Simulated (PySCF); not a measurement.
Gas-phase reaction: 2 CH3OCH3 + 2 C4H6 (butadiene) → 2 HCHO (formaldehyde) + 5 C2H4

Energies from PySCF, thermal terms from the rigid-rotor harmonic-oscillator model, ideal gas at 1 bar. The comparison is the NASA 1993 polynomial table, which mixes measured and estimated data. † marks an energy on the PBE0/def2-TZVP geometry and frequencies; other levels use their own. MP2 freezes the core. 6-31G* has spherical d functions here. All species are closed-shell singlets. B3LYP is the form with VWN-RPA correlation. MP2 isn't extrapolated to the basis-set limit; its ΔH°(298 K) is 200.4 kJ in def2-SVP and 208.2 kJ in def2-TZVPP. The harmonic model lacks anharmonicity and excited electronic states, which grow with temperature; levels with a mode under 35 cm⁻¹ are left out. Internal rotation in CH3OCH3, C4H6 (butadiene) is treated as a harmonic vibration of one conformer, which makes the entropy rough.

```csv
level,"ΔH°(298 K), kJ",minus table,"ΔG°(600 K), kJ"
table,193.6,-,-69.3
B3LYP/6-31G*,213.5,19.9,-57.6
BLYP/def2-TZVP†,116.3,-77.3,-153.4
MP2/def2-TZVPP†,208.2,14.6,-61.5
PBE0/def2-QZVP†,233.8,40.2,-35.9
PBE0/def2-TZVP,233.9,40.3,-35.8
LDA/def2-TZVP†,361.4,167.8,91.7
ωB97M-V/def2-TZVP†,196.3,2.7,-73.4
```
